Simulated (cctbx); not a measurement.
# PrCuP2 with cctbx, script by script

Library: cctbx 2025.11.

## 1. Energy scan

run.py:

```python
from cctbx import adptbx, crystal, miller, xray
from cctbx.array_family import flex
from cctbx.eltbx import sasaki

cs = crystal.symmetry(unit_cell=(5.699, 5.625, 19.986, 90, 90, 90), space_group_symbol='Hall: -C 2ac 2')  # Cmce
atoms = [  # label, site, U (iso, or U11 U22 U33 U12 U13 U23 in A^2), occupancy
    ("Pr1", (0.5, 0.2362, 0.1192), 0.0037, 1),
    ("Cu1", (0.75, 0.9799, 0.25), 0.0041, 1),
    ("P1", (0.5, 0.7361, 0.1597), 0.0060, 1),
    ("P2", (0.719, 0, 0.5), 0.0053, 1),
]
xs = xray.structure(crystal_symmetry=cs)
for label, site, u, occ in atoms:
    u = adptbx.u_cif_as_u_star(cs.unit_cell(), u) if isinstance(u, tuple) else u
    xs.add_scatterer(xray.scatterer(label, site=site, u=u, occupancy=occ))
hkl = [(0, 2, 1), (0, 2, 0), (0, 2, 3), (0, 0, 4)]
ms = miller.set(cs, flex.miller_index(hkl + [tuple(-v for v in h) for h in hkl]), anomalous_flag=True)
print("E (eV)    f'(Pr)   f''   " + "".join("%16s" % ("|F|" + " ".join(map(str, h))) for h in hkl))
for e in [5364, 5714, 5844, 5904, 5934, 5949, 5956, 5960, 5968, 5972, 5979, 5994, 6024, 6114, 6364]:
    xs.set_inelastic_form_factors(12398.42 / e, "sasaki")
    t = sasaki.table("Pr").at_ev(e)
    f = flex.abs(ms.structure_factors_from_scatterers(xs, algorithm="direct").f_calc().data())
    n = len(hkl)
    print("%7.0f %7.2f %6.2f  " % (e, t.fp(), t.fdp()) + "".join("%9.1f/%6.1f" % (f[k], f[k + n]) for k in range(n)))
```

```console
$ python run.py
```

```text
E (eV)    f'(Pr)   f''           |F|0 2 1        |F|0 2 0        |F|0 2 3        |F|0 0 4
   5364   -8.10   4.19        5.2/   5.2    139.8/ 139.8     90.3/  90.3    117.9/ 117.9
   5714  -10.14   3.79        3.6/   3.6    124.6/ 124.6     87.8/  87.8    102.6/ 102.6
   5844  -11.82   3.65        2.6/   2.6    111.9/ 111.9     86.0/  86.0     89.9/  89.9
   5904  -13.37   3.59        2.2/   2.2    100.2/ 100.2     84.3/  84.3     78.0/  78.0
   5934  -14.91   3.56        2.6/   2.6     88.5/  88.5     82.6/  82.6     66.3/  66.3
   5949  -16.43   3.55        3.6/   3.6     77.0/  77.0     81.0/  81.0     54.9/  54.9
   5956  -17.77   3.54        4.7/   4.7     66.9/  66.9     79.5/  79.5     45.0/  45.0
   5960  -19.17   3.54        5.9/   5.9     56.6/  56.6     78.1/  78.1     35.1/  35.1
   5968  -19.95  10.70       10.8/  10.8     89.1/  89.1     78.2/  78.2     78.1/  78.1
   5972  -18.14  10.68        9.9/   9.9     97.2/  97.2     80.1/  80.1     83.6/  83.6
   5979  -16.59  10.66        9.3/   9.3    105.1/ 105.1     81.7/  81.7     89.7/  89.7
   5994  -14.94  10.60        8.9/   8.9    114.2/ 114.2     83.4/  83.4     97.3/  97.3
   6024  -13.38  10.48        8.7/   8.7    123.2/ 123.2     85.0/  85.0    105.4/ 105.4
   6114  -11.37  10.15        8.6/   8.6    134.9/ 134.9     87.0/  87.0    116.1/ 116.1
   6364  -10.78   9.40        8.2/   8.2    136.8/ 136.8     87.3/  87.3    117.4/ 117.4
```

It took 0.22 s on 1 thread of Arm Neoverse V2 (shared host), peak memory 0.07 GiB.

[Logs are printed without paths, hosts, clocks, repeated set-up lines and the standing remarks that a program may print on its own settings, such as how far it seeks lower states.]
